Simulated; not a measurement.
A self-consistent single point of Br (Cm, 4 atoms in the cell) with the unnamed code.

Level of theory: PBE (plane waves, PAW; the unnamed code).

```
CELL_PARAMETERS angstrom
      2.23328    -3.32499     0.00000
      2.23328     3.32499     0.00000
      0.00000     0.00000     8.69384
ATOMIC_POSITIONS crystal
  Br 0.86100 0.86100 0.89475
  Br 0.63900 0.63900 0.38900
  Br 0.36100 0.36100 0.61100
  Br 0.13900 0.13900 0.11100
```

Reference input (self-consistent single point, DFT, PBE, plane waves, default PAW files): basis.ecutwfc = 30.9 Ry; kpoints.mp_grid.grid = 7 7 3; hamiltonian.xc = pbe; hamiltonian.pseudopotentials = {kind: paw} (the program's default PAW files); scf.occupations.method = fermi_dirac; scf.occupations.width = 0.0015 Ry. This run's input differs from it in these lines:

Input for the unnamed code:
```diff
@@ -14,3 +14,4 @@
   mp_grid:
-    grid: [7, 7, 3]
+    grid: [12, 12, 5]
+    shift: [0.5, 0.5, 0.5]
 hamiltonian:
```

The program printed (abridged):

```
SCF iter   1: F=—  HF=-11132.471929 eV  |F-HF|=—  |Δ(HF+E_count)|=         —  Δρ=1.27e-3  dr2=1.40e-3  ethr=1.77e-3  ⟨swp⟩=7.1  Hψ=21990  notcnv=0
all-band conjugate gradients solve this SCF's bands
preconditioner: auto → Resta (q_TF=auto, 2.115 Å⁻¹)
SCF iter   2: F=—  HF=-11132.473491 eV  |F-HF|=—  |Δ(HF+E_count)|=   1.56e-3  Δρ=6.65e-4  dr2=3.74e-4  ethr=4.99e-6  ⟨swp⟩=3.0  Hψ=9582  notcnv=0
SCF iter   3: F=—  HF=-11132.473857 eV  |F-HF|=—  |Δ(HF+E_count)|=   3.66e-4  Δρ=1.25e-4  dr2=1.97e-5  ethr=1.33e-6  ⟨swp⟩=2.1  Hψ=5680  notcnv=0
SCF iter   4: F=—  HF=-11132.473888 eV  |F-HF|=—  |Δ(HF+E_count)|=   3.11e-5  Δρ=4.13e-5  dr2=2.69e-6  ethr=7.05e-8  ⟨swp⟩=2.8  Hψ=6721  notcnv=0
SCF iter   5: F=—  HF=-11132.473890 eV  |F-HF|=—  |Δ(HF+E_count)|=   2.02e-6  Δρ=8.75e-6  dr2=1.13e-7  ethr=9.60e-9  ⟨swp⟩=2.1  Hψ=5633  notcnv=0
SCF iter   6: F=-11132.473890 eV  HF=-11132.473890 eV  |F-HF|=2.08e-9  |Δ(HF+E_count)|=   1.33e-7  Δρ=1.93e-6  dr2=5.44e-9  ethr=3.57e-10  ⟨swp⟩=6.6  Hψ=18621  notcnv=0
SCF 1 converged in 6 iterations: F = -11132.473890 eV  dr2 = 5.44e-9
Free energy (F): -11132.473890 eV
Internal energy: -11132.473890 eV  (E = F + TS)
E sigma→0 (E₀):  -11132.473890 eV
Fermi energy:    2.995301 eV
--- Forces (eV/Å), atoms counted from 1 ---
  atom   1  Br    -0.69813409     0.00000000    -1.29639076
  atom   2  Br     0.37562340     0.00000000    -0.70409247
  atom   3  Br    -0.37444505    -0.00000000     0.72874385
  atom   4  Br     0.69696119    -0.00000000     1.27173991
--- Stress (GPa, compression-positive) ---
        2.325274       0.000000       0.863212
        0.000000       1.658209      -0.000000
        0.863212      -0.000000       4.455255
  P = ⅓ Tr σ = 2.8129 GPa (28.129 kbar)
  The stress holds the Pulay correction. Without it, at fixed plane waves, as pw.x and ABINIT print it: P = 2.8018 GPa
```

The run converged in 6 iterations. Against the reference run the free energy is nearly the same (within 1 meV/atom), the pressure stays at 2.81 GPa, the largest force hardly changes (1.473 to 1.472 eV/Å) and the gap on the mesh goes from 1.887 to 1.818 eV.

The starting cell has typed, rounded lattice constants, without a prior relaxation at this level. Its lattice was rescaled by up to half a per cent. One atom was moved a little off its site on purpose. Forces in this geometry exceed 1 eV/Å. The unnamed code's pressure includes its estimate of the finite-basis (Pulay) stress. The shifted mesh does not hold Γ, so a gap read on it misses any band edge there.
